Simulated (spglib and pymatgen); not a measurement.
```cif
data_Al2As8Ca6Na6
_chemical_formula_sum 'Na6 Ca6 Al2 As8'
_space_group_name_H-M_alt 'P63mc'
_space_group_IT_number 186
_space_group_name_Hall 'P 6c -2c'
_cell_length_a 9.47510
_cell_length_b 9.47510
_cell_length_c 7.23276
_cell_angle_alpha 90.000
_cell_angle_beta 90.000
_cell_angle_gamma 120.000
loop_
_atom_site_label
_atom_site_type_symbol
_atom_site_symmetry_multiplicity
_atom_site_Wyckoff_symbol
_atom_site_fract_x
_atom_site_fract_y
_atom_site_fract_z
_atom_site_occupancy
Na1 Na 6 c 0.13741 0.27482 0.17285 1
Ca1 Ca 6 c 0.52530 0.05060 0.00054 1
Al1 Al 2 b 0.66667 0.33333 0.37822 1
As1 As 6 c 0.38036 0.19018 0.27127 1
As2 As 2 b 0.33333 0.66667 0.22846 1
```

Problem. Compute the powder pattern for Mo Kα radiation (λ = 0.71073 Å).

Solution. Simulated powder pattern, Mo Kα, λ = 0.71073 Å (kinematic, ideal powder, no thermal factors, no anomalous dispersion; the 30 strongest lines at most, above 1 %, up to 2θ = 45°):

```json
[
 {"2θ (°)": "4.96", "d (Å)": "8.206", "I/Imax (%)": "45", "hkl": "(1 0 -1 0)"},
 {"2θ (°)": "7.51", "d (Å)": "5.426", "I/Imax (%)": "8.5", "hkl": "(1 0 -1 1)"},
 {"2θ (°)": "9.94", "d (Å)": "4.103", "I/Imax (%)": "10", "hkl": "(2 0 -2 0)"},
 {"2θ (°)": "11.28", "d (Å)": "3.616", "I/Imax (%)": "20", "hkl": "(0002)"},
 {"2θ (°)": "11.43", "d (Å)": "3.569", "I/Imax (%)": "90", "hkl": "(2 0 -2 1)"},
 {"2θ (°)": "14.32", "d (Å)": "2.850", "I/Imax (%)": "38", "hkl": "(2 1 -3 1)"},
 {"2θ (°)": "15.05", "d (Å)": "2.713", "I/Imax (%)": "100", "hkl": "(2 0 -2 2)"},
 {"2θ (°)": "15.97", "d (Å)": "2.558", "I/Imax (%)": "37", "hkl": "(3 0 -3 1)"},
 {"2θ (°)": "17.26", "d (Å)": "2.369", "I/Imax (%)": "81", "hkl": "(2 2 -4 0)"},
 {"2θ (°)": "17.36", "d (Å)": "2.354", "I/Imax (%)": "19", "hkl": "(2 1 -3 2)"},
 {"2θ (°)": "17.67", "d (Å)": "2.313", "I/Imax (%)": "12", "hkl": "(1 0 -1 3)"},
 {"2θ (°)": "19.69", "d (Å)": "2.079", "I/Imax (%)": "43", "hkl": "(2 0 -2 3)"},
 {"2θ (°)": "20.66", "d (Å)": "1.982", "I/Imax (%)": "19", "hkl": "(2 2 -4 2)"},
 {"2θ (°)": "20.75", "d (Å)": "1.974", "I/Imax (%)": "16", "hkl": "(4 0 -4 1)"},
 {"2θ (°)": "21.76", "d (Å)": "1.883", "I/Imax (%)": "7.9", "hkl": "(3 2 -5 0)"},
 {"2θ (°)": "22.50", "d (Å)": "1.822", "I/Imax (%)": "10", "hkl": "(3 2 -5 1)"},
 {"2θ (°)": "22.67", "d (Å)": "1.808", "I/Imax (%)": "17", "hkl": "(3 0 -3 3)+(0004)"},
 {"2θ (°)": "22.98", "d (Å)": "1.784", "I/Imax (%)": "16", "hkl": "(4 0 -4 2)"},
 {"2θ (°)": "23.59", "d (Å)": "1.738", "I/Imax (%)": "15", "hkl": "(4 1 -5 1)"},
 {"2θ (°)": "25.66", "d (Å)": "1.600", "I/Imax (%)": "10", "hkl": "(5 0 -5 1)"},
 {"2θ (°)": "26.30", "d (Å)": "1.562", "I/Imax (%)": "19", "hkl": "(4 0 -4 3)+(2 1 -3 4)"},
 {"2θ (°)": "27.51", "d (Å)": "1.494", "I/Imax (%)": "12", "hkl": "(5 0 -5 2)"},
 {"2θ (°)": "27.71", "d (Å)": "1.484", "I/Imax (%)": "17", "hkl": "(3 2 -5 3)"},
 {"2θ (°)": "28.63", "d (Å)": "1.437", "I/Imax (%)": "20", "hkl": "(2 2 -4 4)+(4 1 -5 3)"},
 {"2θ (°)": "28.88", "d (Å)": "1.425", "I/Imax (%)": "10", "hkl": "(4 2 -6 2)"},
 {"2θ (°)": "30.20", "d (Å)": "1.364", "I/Imax (%)": "14", "hkl": "(2 0 -2 5)"},
 {"2θ (°)": "31.62", "d (Å)": "1.304", "I/Imax (%)": "18", "hkl": "(3 2 -5 4)+(4 2 -6 3)"},
 {"2θ (°)": "31.91", "d (Å)": "1.293", "I/Imax (%)": "19", "hkl": "(5 2 -7 1)"},
 {"2θ (°)": "35.88", "d (Å)": "1.154", "I/Imax (%)": "7.5", "hkl": "(5 2 -7 3)"},
 {"2θ (°)": "39.40", "d (Å)": "1.054", "I/Imax (%)": "7.9", "hkl": "(7 0 -7 3)+(5 3 -8 3)"}
]
```

Structure: Materials Project mp-15572, relaxed with DFT. Analysis: spglib and pymatgen, 0.01 Å.
